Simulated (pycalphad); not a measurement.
All values are pycalphad results on the COST 507 light-alloy database (1999) (1 atm), not direct measurements. The database dates from 1999; later assessments differ in places, in temperatures and in the compounds included. Amounts are mole fractions of atoms.

Alloy Al-40.8Zn (at.%). At 800 K the liquid holds 45 and the fcc solid 17.1 at.% Zn; the final invariant liquid holds 88.4 at.%.

### Question
Use the Scheil equation x_L = x₀ f_L^(k−1) with a constant partition coefficient to estimate the liquid left at the invariant point, and compare with a stepwise Scheil-Gulliver run on the full database.

### Answer
k = 0.38, so f_L = (88.4/40.8)^(1/(k − 1)) ≈ 0.29. The stepwise run (steps of 2 K), in which k changes along the path, leaves 0.21 at 654 K.
